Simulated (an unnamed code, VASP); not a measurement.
# AlTe (Al2Te2 monolayer) in two plane-wave programs, part 2 of 2

Aim: how closely do two programs agree when they are given the same cell, functional and k mesh? Of the first pair: The structure shown is the start of the unnamed-code relaxation below; VASP solves that cell, so the two are compared at the walk's first step.

VASP 6.6.1 and the unnamed code.

So far: The structure; the unnamed code: relaxation, PBEsol with D3(BJ).

### Step 3. VASP: single point, PBEsol with D3(BJ), start cell, pair 1

Level of this step: PBEsol with D3(BJ); plane waves and PAW (Te, Al) (VASP).

The same cell, functional, mesh and smearing now go to VASP, with its own data sets.

Lines of VASP's logs that name or quote its potential files are left out.

Contents of INCAR:

```
SYSTEM = AlTe
PREC = Accurate
ENCUT = 400
EDIFF = 1E-06
NELM = 120
ISMEAR = -1
SIGMA = 0.05
LREAL = .FALSE.
ALGO = Normal
GGA = PS
IVDW = 12
NBANDS = 15
LORBIT = 11
LWAVE = .FALSE.
LCHARG = .FALSE.
ISIF = 2
LDIPOL = .TRUE.
IDIPOL = 3
DIPOL = 0.5 0.5 0.5
LVHAR = .TRUE.
LASPH = .TRUE.
GGA_COMPAT = .FALSE.
EFERMI = MIDGAP
NELMDL = -8
```

Contents of POSCAR:

```
AlTe
1.0
    4.0872000000      0.0000000000      0.0000000000
   -2.0436000000      3.5396190000      0.0000000000
    0.0000000000      0.0000000000     40.3968390000
Te Al
2 2
Direct
    0.3333333333      0.6666666667      0.4418662559
    0.3333333333      0.6666666667      0.5581337441
    0.0000000000      0.0000000000      0.4700471490
    0.0000000000      0.0000000000      0.5299528263
```

Contents of KPOINTS:

```
Automatic mesh
0
Gamma
12 12 1
0 0 0
```

Potentials, in the order of the species: Te and Al (PBE family, release 64).

Run with:

```bash
$ mpirun -np 1 vasp_std
```

Numbers of over 12 decimals in the logs are rounded to 6 here.

The log of the run:

```text
[banner, memory and clock lines left out]
running    1 mpi-ranks, on    1 nodes
 distrk:  each k-point on    1 cores,    1 groups
 distr:  one band on    1 cores,    1 groups

 POSCAR found type information on POSCAR TeAl
 POSCAR found :  2 types and       4 ions
|                                                                             |
|               ----> ADVICE to this user running VASP <----                  |
|                                                                             |
|     You enforced a specific xc type in the INCAR file but a different       |
|     [... a line on the potential file left out ...]
|     I HOPE YOU KNOW WHAT YOU ARE DOING!                                     |
|                                                                             |

 LDA part: xc-table for (Slater+PW92), standard interpolation
 POSCAR, INCAR and KPOINTS ok, starting setup
 FFT: planning ... GRIDC
 FFT: planning ... GRID_SOFT
 FFT: planning ... GRID
 WAVECAR not read
 entering main loop
       N       E                     dE             d eps       ncg     rms          rms(c)
DAV:   1     0.106362569110E+03    0.10636E+03   -0.40679E+03   570   0.614E+02
DAV:   2    -0.426399326527E+01   -0.11063E+03   -0.10328E+03   918   0.117E+02
DAV:   3    -0.160741795207E+02   -0.11810E+02   -0.11711E+02   759   0.471E+01
DAV:   4    -0.165199075365E+02   -0.44573E+00   -0.44518E+00   795   0.114E+01
DAV:   5    -0.165341315830E+02   -0.14224E-01   -0.14224E-01   957   0.219E+00
DAV:   6    -0.165342659107E+02   -0.13433E-03   -0.13433E-03   868   0.200E-01
DAV:   7    -0.165342723095E+02   -0.63989E-05   -0.63985E-05   953   0.424E-02
DAV:   8    -0.165342724026E+02   -0.93106E-07   -0.93345E-07   684   0.514E-03    0.771E+00
DAV:   9    -0.163016615760E+02    0.23261E+00   -0.17876E-01   647   0.207E+00    0.430E+00
DAV:  10    -0.162059320178E+02    0.95730E-01   -0.29215E-01   724   0.247E+00    0.780E-01
DAV:  11    -0.162083545585E+02   -0.24225E-02   -0.20919E-02   717   0.791E-01    0.377E-01
DAV:  12    -0.162080287992E+02    0.32576E-03   -0.14352E-03   825   0.212E-01    0.172E-01
DAV:  13    -0.162079905169E+02    0.38282E-04   -0.16280E-03   696   0.201E-01    0.125E-01
DAV:  14    -0.162080322564E+02   -0.41740E-04   -0.18000E-04   717   0.713E-02    0.421E-02
[...]
DAV:  19    -0.162083044028E+02   -0.25215E-04   -0.11717E-06   641   0.431E-03    0.135E-02
DAV:  20    -0.162083166653E+02   -0.12263E-04   -0.91492E-07   579   0.392E-03    0.154E-03
DAV:  21    -0.162083317687E+02   -0.15103E-04   -0.27015E-07   600   0.181E-03    0.166E-03
DAV:  22    -0.162083395446E+02   -0.77759E-05   -0.18017E-07   607   0.108E-03    0.389E-04
DAV:  23    -0.162083450760E+02   -0.55314E-05   -0.11938E-07   572   0.938E-04    0.776E-04
DAV:  24    -0.162083465530E+02   -0.14770E-05   -0.12661E-08   579   0.449E-04    0.473E-04
DAV:  25    -0.162083477082E+02   -0.11552E-05   -0.99081E-09   551   0.303E-04    0.139E-04
DAV:  26    -0.162083484466E+02   -0.73846E-06   -0.75851E-09   509   0.229E-04
   1 F= -.17071440E+02 E0= -.17071440E+02  d E =-.468952E-06
```

OUTCAR, selected parts (step 3):

```text
ion  position               nearest neighbor table
   1  0.333  0.667  0.442-   3 2.62   3 2.62   3 2.62
   2  0.333  0.667  0.558-   4 2.62   4 2.62   4 2.62
   3  0.000  0.000  0.470-   4 2.42   1 2.62   1 2.62   1 2.62
   4  0.000  0.000  0.530-   3 2.42   2 2.62   2 2.62   2 2.62

  LATTYP: Found a hexagonal cell.
 ALAT       =     4.0872000000
 C/A-ratio  =     9.8837441280

 Subroutine GETGRP returns: Found 12 space group operations
 (whereof 12 operations were pure point group operations)

The static configuration has the point symmetry D_3h.

 Found     19 irreducible k-points:

   k-points           NKPTS =     19   k-points in BZ     NKDIM =     19   number of bands    NBANDS=     15

   dimension x,y,z NGX =    28 NGY =   28 NGZ =  270
   dimension x,y,z NGXF=    56 NGYF=   56 NGZF=  540

   ENCUT  =  400.0 eV  29.40 Ry    5.42 a.u.   6.67  6.67 65.88*2*pi/ulx,y,z

   NELECT =      18.0000    total number of electrons

 k-points in reciprocal lattice and weights: Automatic mesh
   0.00000000  0.00000000  0.00000000       0.007
   0.08333333  0.00000000  0.00000000       0.042
   0.16666667  0.00000000  0.00000000       0.042
   0.25000000 -0.00000000  0.00000000       0.042
   0.33333333  0.00000000  0.00000000       0.042
   0.41666667  0.00000000  0.00000000       0.042
   0.50000000 -0.00000000  0.00000000       0.021
   0.08333333  0.08333333  0.00000000       0.042
   0.16666667  0.08333333  0.00000000       0.083
[...]
0.33333333  0.25000000  0.00000000       0.083
   0.33333333  0.33333333  0.00000000       0.014

 dipolmoment           0.000000      0.000000      0.000003 electrons x Angstroem

 average (electrostatic) potential at core
       1 -96.8967       2 -96.8967       3 -83.0698       4 -83.0698

 E-fermi :  -2.5041

 k-point     1 :       0.0000    0.0000    0.0000
  band No.  band energies     occupation
    ...
      5      -4.3496      2.00000
      6      -4.3496      2.00000
      7      -4.1554      2.00000
      8      -4.1554      2.00000
      9      -3.3030      2.00000
     10      -1.0652      0.00000
     11      -0.8498      0.00000
     12      -0.0333      0.00000
     13      -0.0333      0.00000
     14       1.2048      0.00000
    ...

 k-point     2 :       0.0833    0.0000    0.0000
  band No.  band energies     occupation
    ...
      5      -4.8963      2.00000
      6      -4.6566      2.00000
      7      -4.4675      2.00000
      8      -4.2605      2.00000
      9      -3.1962      2.00000
     10      -0.6107      0.00000
     11      -0.5880      0.00000
     12      -0.0899      0.00000
     13       0.1403      0.00000
     14       1.0773      0.00000
    ...

 k-point     3 :       0.1667    0.0000    0.0000
  band No.  band energies     occupation
    ...
      5      -5.8253      2.00000
      6      -5.3580      2.00000
      7      -4.7494      2.00000
      8      -4.5175      2.00000
      9      -3.2017      2.00000
     10      -0.9435      0.00000
     11      -0.2882      0.00000
     12       0.5210      0.00000
     13       0.6493      0.00000
     14       1.3900      0.00000
    ...

 Edisp (eV)   -0.86309

  Total       0.74153     0.74153     4.26187     0.00000     0.00000    -0.00000
  in kB       2.03288     2.03288    11.68373     0.00000     0.00000    -0.00000
  external pressure =        5.25 kB  Pullay stress =        0.00 kB

  energy-cutoff  :      400.00
  volume of cell :      584.43
      direct lattice vectors                 reciprocal lattice vectors
     4.087200000  0.000000000  0.000000000     0.244666275  0.141258141  0.000000000
    -2.043600000  3.539619000  0.000000000     0.000000000  0.282516282  0.000000000
     0.000000000  0.000000000 40.396839000     0.000000000  0.000000000  0.024754412

 POSITION                                       TOTAL-FORCE (eV/Angst)
 -----------------------------------------------------------------------------------
     -0.00000      2.35975     17.85000        -0.000000      0.000000     -0.806218
     -0.00000      2.35975     22.54684        -0.000000      0.000000      0.806218
      0.00000      0.00000     18.98842         0.000000      0.000000     -0.203028
      0.00000      0.00000     21.40842         0.000000     -0.000000      0.203028
 -----------------------------------------------------------------------------------
    total drift:                                0.000001     -0.000000      0.000059

  FREE ENERGIE OF THE ION-ELECTRON SYSTEM (eV)
  ---------------------------------------------------
  free  energy   TOTEN  =       -17.0714404455 eV

  energy  without entropy=      -17.0714399765  energy(sigma->0) =      -17.07144021

 vacuum level on the upper side and lower side of the slab         1.960         1.960

 total charge
# of ion       s       p       d       tot
------------------------------------------
    1        1.362   2.097   0.029   3.488
    2        1.362   2.097   0.029   3.488
    3        0.434   0.372   0.000   0.807
    4        0.434   0.372   0.000   0.807
--------------------------------------------------
tot          3.593   4.939   0.058   8.590

[... 3 further parts left out ...]
```

### Step 4. Differences

Known differences besides the potentials themselves: the unnamed code cuts the interaction across the vacuum, VASP repeats the sheet with a dipole correction (LDIPOL); the data sets hold 38 valence electrons in the unnamed code (on its default PAW (the set named soft_2) files) and 18 in VASP; the cutoff is 420 eV in the unnamed code and 400 eV in VASP; the unnamed code makes its cores anew for this functional, VASP keeps those of its PBE data sets. Total energies have different zeros and are not compared.

Forces (eV/Å; atoms numbered as in POSCAR):

| atom | unnamed code x, y, z | VASP x, y, z |
| --- | --- | --- |
| Te1 | 0.000, 0.000, -0.775 | 0.000, 0.000, -0.806 |
| Te2 | 0.000, 0.000, 0.775 | 0.000, 0.000, 0.806 |
| Al3 | 0.000, 0.000, -0.215 | 0.000, 0.000, -0.203 |
| Al4 | 0.000, 0.000, 0.215 | 0.000, 0.000, 0.203 |

The forces differ by 14 meV/Å r.m.s., which is 4.0 % of the r.m.s. force of 0.339 eV/Å (both taken over all components). Where the cell holds vacuum, a pressure given here is an average over it and none of the material.

### Step 5. The unnamed code: relaxation, PBEsol with D3(BJ)

This run makes the geometry at which the two programs are then compared.

The structure compared here is the end of the unnamed-code relaxation.

This is the run of step 2 again, met here at its other cell.

### Step 6. VASP: single point, PBEsol with D3(BJ), relaxed cell, pair 2

The same cell, functional, mesh and smearing now go to VASP, with its own data sets.

INCAR is that of step 3.

Contents of POSCAR:

```
AlTe
1.0
    4.0109362712      0.0000000000      0.0000000000
   -2.0054681356      3.4735727038      0.0000000000
    0.0000000000      0.0000000000     40.3968387889
Te Al
2 2
Direct
    0.3333333333      0.6666666667      0.4364209392
    0.3333333333      0.6666666667      0.5635790608
    0.0000000000      0.0000000000      0.4685125769
    0.0000000000      0.0000000000      0.5314874231
```

KPOINTS is that of step 3.

Run with:

```bash
$ mpirun -np 1 vasp_std
```

The log of the run:

```text
[banner, memory and clock lines left out]
running    1 mpi-ranks, on    1 nodes
[...]
[... a notice as in an earlier step ...]

 LDA part: xc-table for (Slater+PW92), standard interpolation
 POSCAR, INCAR and KPOINTS ok, starting setup
[...]
entering main loop
       N       E                     dE             d eps       ncg     rms          rms(c)
DAV:   1     0.102997744125E+03    0.10300E+03   -0.41246E+03   570   0.619E+02
DAV:   2    -0.473179168287E+01   -0.10773E+03   -0.99689E+02   910   0.115E+02
DAV:   3    -0.161980304515E+02   -0.11466E+02   -0.11366E+02   745   0.465E+01
DAV:   4    -0.166247029502E+02   -0.42667E+00   -0.42610E+00   808   0.112E+01
[...]
DAV:  24    -0.163954890629E+02   -0.22330E-05   -0.29310E-08   565   0.547E-04    0.384E-04
DAV:  25    -0.163954903571E+02   -0.12942E-05   -0.15615E-08   509   0.356E-04    0.780E-05
DAV:  26    -0.163954909426E+02   -0.58546E-06   -0.65186E-09   516   0.224E-04
   1 F= -.17252028E+02 E0= -.17252028E+02  d E =-.409007E-08
```

Hardware: 1 MPI rank of Intel Xeon 6975P-C (Granite Rapids), shared host.

Parts of OUTCAR (step 6):

```text
 Edisp (eV)   -0.85654

  Total       0.10401     0.10401     0.09287     0.00000     0.00000     0.00000
  in kB       0.29610     0.29610     0.26436     0.00000     0.00000     0.00000
  external pressure =        0.29 kB  Pullay stress =        0.00 kB

 POSITION                                       TOTAL-FORCE (eV/Angst)
 -----------------------------------------------------------------------------------
     -0.00000      2.31572     17.63003         0.000000      0.000000     -0.033532
     -0.00000      2.31572     22.76681         0.000000      0.000000      0.033532
      0.00000      0.00000     18.92643        -0.000000      0.000000      0.025313
      0.00000      0.00000     21.47041        -0.000000     -0.000000     -0.025313
 -----------------------------------------------------------------------------------
    total drift:                                0.000001     -0.000000     -0.000000

  FREE ENERGIE OF THE ION-ELECTRON SYSTEM (eV)
  ---------------------------------------------------
  free  energy   TOTEN  =       -17.2520281874 eV

  energy  without entropy=      -17.2520281833  energy(sigma->0) =      -17.25202819

[... 1 part as in an earlier step ...]

[... 2 further parts left out ...]
[key lines of the parts left out:]
E-fermi :  -2.4786
```

### Step 7. Comparison

What differs besides the data sets and the points named for the pairs above, as far as they apply: the data sets hold 38 valence electrons in the unnamed code (on its default PAW (the set named soft_2) files) and 18 in VASP. Total energies have different zeros and are not compared.

The two programs side by side:

| quantity | unnamed code | VASP | difference |
| --- | --- | --- | --- |
| gap on the k mesh (eV) | 1.808 | 1.800 | +0.008 |

The largest component of a force difference here is 33 meV/Å. A gap on the mesh is an upper bound, since the band edges may lie between its points. Where the cell holds vacuum, a pressure given here is an average over it and none of the material.

### Step 8. Outcome

* r.m.s. force difference (single point, PBEsol with D3(BJ), start cell, pair 1): 4.0 % of the r.m.s. force
* r.m.s. force difference (single point, PBEsol with D3(BJ), relaxed cell, pair 2): 16 meV/Å

The r.m.s. force difference is 16 meV/Å (single point, PBEsol with D3(BJ), relaxed cell, pair 2), beyond the 12 meV/Å picked in this series as the mark of a large difference. The data sets hold unlike numbers of valence electrons (38 in the unnamed code and 18 in VASP), so part of the differences may come from the potentials. What causes the difference of the single point, PBEsol with D3(BJ), start cell, pair 1 pair stays open here. What causes the difference of the single point, PBEsol with D3(BJ), relaxed cell, pair 2 pair stays open here. Such differences can come from data sets, numerical settings and the points named under the comparisons, not from the functional's error against experiment.

[Lines on the potential files, build, host, timing and source positions are cut from VASP's logs without a mark.]

[Logs are printed without paths, hosts, clocks, repeated set-up lines and the standing remarks that a program may print on its own settings, such as how far it seeks lower states.]

[Hosts, paths, dates, database ids (printed as entryN), source tags and the programs' standing remarks are cut or masked in the printed files.]

[VASP runs that did not converge can be left out without a line of their own.]
